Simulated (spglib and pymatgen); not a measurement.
Given:

```cif
data_Ge2O24Pb4Se8
_chemical_formula_sum 'Ge2 Pb4 Se8 O24'
_space_group_name_H-M_alt 'P 1'
_space_group_IT_number 1
_cell_length_a 9.15032
_cell_length_b 6.76755
_cell_length_c 9.47691
_cell_angle_alpha 90.000
_cell_angle_beta 96.470
_cell_angle_gamma 90.000
loop_
_space_group_symop_operation_xyz
  'x, y, z'
loop_
_atom_site_label
_atom_site_type_symbol
_atom_site_fract_x
_atom_site_fract_y
_atom_site_fract_z
_atom_site_occupancy
Ge1 Ge 0.00000 0.00000 0.50000 1
Ge2 Ge 0.00000 0.50000 0.00000 1
Pb1 Pb 0.53740 0.23670 0.40370 1
Pb2 Pb 0.46260 0.76330 0.59630 1
Pb3 Pb 0.46260 0.73670 0.09630 1
Pb4 Pb 0.53740 0.26330 0.90370 1
Se1 Se 0.84010 0.18810 0.20570 1
Se2 Se 0.15990 0.81190 0.79430 1
Se3 Se 0.15990 0.68810 0.29430 1
Se4 Se 0.84010 0.31190 0.70570 1
Se5 Se 0.23840 0.18740 0.13120 1
Se6 Se 0.76160 0.81260 0.86880 1
Se7 Se 0.76160 0.68740 0.36880 1
Se8 Se 0.23840 0.31260 0.63120 1
O1 O 0.96710 0.38140 0.17670 1
O2 O 0.03290 0.61860 0.82330 1
O3 O 0.03290 0.88140 0.32330 1
O4 O 0.96710 0.11860 0.67670 1
O5 O 0.87120 0.19280 0.39330 1
O6 O 0.12880 0.80720 0.60670 1
O7 O 0.12880 0.69280 0.10670 1
O8 O 0.87120 0.30720 0.89330 1
O9 O 0.67590 0.30860 0.18660 1
O10 O 0.32410 0.69140 0.81340 1
O11 O 0.32410 0.80860 0.31340 1
O12 O 0.67590 0.19140 0.68660 1
O13 O 0.34670 0.36060 0.22530 1
O14 O 0.65330 0.63940 0.77470 1
O15 O 0.65330 0.86060 0.27470 1
O16 O 0.34670 0.13940 0.72530 1
O17 O 0.37050 0.06050 0.04770 1
O18 O 0.62950 0.93950 0.95230 1
O19 O 0.62950 0.56050 0.45230 1
O20 O 0.37050 0.43950 0.54770 1
O21 O 0.16790 0.33100 0.98330 1
O22 O 0.83210 0.66900 0.01670 1
O23 O 0.83210 0.83100 0.51670 1
O24 O 0.16790 0.16900 0.48330 1
```

Problem. What is the symmetry of this crystal? Give space group, standard cell and sites.

Solution. Monoclinic, point group 2/m, Pearson symbol mP38; the primitive cell holds 38 atoms. Sites, in one of the equivalent choices of origin:

Space group P2₁/c (No. 14); a = 9.1503 Å, b = 6.7675 Å, c = 9.4769 Å, α = γ = 90.00°, β = 96.47°

```csv
atom,site,symmetry,x,y,z
Ge,2c,-1,0.0000,0.0000,0.5000
Pb,4e,1,0.5374,0.2367,0.4037
Se,4e,1,0.1599,0.6881,0.2943
Se,4e,1,0.2384,0.1874,0.1312
O,4e,1,0.0329,0.8814,0.3233
O,4e,1,0.1288,0.6928,0.1067
O,4e,1,0.6759,0.3086,0.1866
O,4e,1,0.3467,0.3606,0.2253
O,4e,1,0.3705,0.0605,0.0477
O,4e,1,0.1679,0.1690,0.4833
```

Coordinates from mp-1198509 of the Materials Project (computed, not measured). Worked out with spglib and pymatgen to 0.01 Å.
